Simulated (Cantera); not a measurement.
A Cantera script and what it prints.

```python
import numpy as np
import cantera as ct

gas_names = """
    O2 F2
""".split()
cond_names = """
    Li(L) LiF(L) Li2O(s)
""".split()


# ... load() reads the species with a 1 bar reference pressure and builds the phases ...
species = {s.name: s for s in load("nasa_gas.yaml", gas_names) + load("nasa_condensed.yaml", cond_names)}
T = 1725
g = {n: (s.thermo.h(T) - T * s.thermo.s(T)) / (ct.gas_constant * T * np.log(10)) for n, s in species.items()}
valid = cond_names  # the entries whose range holds T


def stable(la, lb):
    # potentials (over RT ln 10) of the two non-metals from log10 p(O2) and log10 p(F2) in bar
    mu = {}
    mu["O"] = (g["O2"] + la) / 2
    mu["F"] = (g["F2"] + lb) / 2
    cost = {}
    for n in valid:
        c = species[n].composition
        cost[n] = (g[n] - sum(c.get(e, 0) * m for e, m in mu.items())) / c["Li"]
    return min(cost, key=cost.get)


results = []
for lb in [1, -0.5, -2.1, -3.6, -5.2, -6.7, -8.2, -9.8, -11.3, -12.8, -14.4, -15.9, -17.5, -19]:
    row = [stable(la, lb) for la in [-17, -16, -15, -14, -13, -12, -11, -10, -9, -8, -7, -6, -5, -4, -3, -2, -1, 0, 1]]
    results.append(row)
    print(f"{lb:6.1f}  " + " ".join(f"{valid.index(n):x}" for n in row))
print("key: " + ", ".join(f"{i:x} {n}" for i, n in enumerate(valid)))
```

It prints:

```
   1.0  1 1 1 1 1 1 1 1 1 1 1 1 1 1 1 1 1 1 1
  -0.5  1 1 1 1 1 1 1 1 1 1 1 1 1 1 1 1 1 1 1
  -2.1  1 1 1 1 1 1 1 1 1 1 1 1 1 1 1 1 1 1 1
  -3.6  1 1 1 1 1 1 1 1 1 1 1 1 1 1 1 1 1 1 1
  -5.2  1 1 1 1 1 1 1 1 1 1 1 1 1 1 1 1 1 1 1
  -6.7  1 1 1 1 1 1 1 1 1 1 1 1 1 1 1 1 1 1 1
  -8.2  1 1 1 1 1 1 1 1 1 1 1 1 1 1 1 1 1 1 1
  -9.8  1 1 1 1 1 1 1 1 1 1 1 1 1 1 1 1 1 1 1
 -11.3  1 1 1 1 1 1 1 1 1 1 1 1 1 1 1 1 1 1 1
 -12.8  1 1 1 1 1 1 1 1 1 1 1 1 1 1 1 1 1 1 1
 -14.4  1 1 1 1 1 1 1 1 1 1 1 1 1 1 1 1 1 1 1
 -15.9  1 1 1 1 1 1 1 1 1 1 1 1 1 1 1 1 1 1 1
 -17.5  1 1 1 1 1 1 1 1 1 1 1 1 1 1 1 1 1 2 2
 -19.0  1 1 1 1 1 1 1 1 1 1 1 1 1 1 2 2 2 2 2
key: 0 Li(L), 1 LiF(L), 2 Li2O(s)
```

Source: NASA polynomial tables (part measured, part estimated), evaluated in Cantera. Not in the tables: the peroxide. Part of the grid cannot be reached: there another gas would pass 10 bar, or a non-metal would condense.
